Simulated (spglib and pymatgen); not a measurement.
Eu2Si3Au: hexagonal, a = 4.2249 Å, b = 4.2249 Å, c = 8.8740 Å, α = 90.00°, β = 90.00°, γ = 120.00°.

Compute d for (3 3 -1) and (0 2 -1) and their interplanar angle.

d(3 3 -1) = 0.702 Å, d(0 2 -1) = 1.792 Å, angle between normals 30.5°; both lie in the zone [-1 3 6].

Compute d for (2 -1 2) and (0 -1 3) and their interplanar angle.

d(2 -1 2) = 1.907 Å, d(0 -1 3) = 2.300 Å, angle between normals 70.5°; both lie in the zone [-1 -6 -2].

Compute d for (-1 0 1) and (1 -1 0) and their interplanar angle.

d(-1 0 1) = 3.383 Å, d(1 -1 0) = 3.659 Å, angle between normals 117.5°; both lie in the zone [111].

The structure is the DFT-relaxed one (GGA, GGA+U or r2SCAN) of Materials Project entry mp-1225441. By spglib and pymatgen, symprec 0.01 Å.
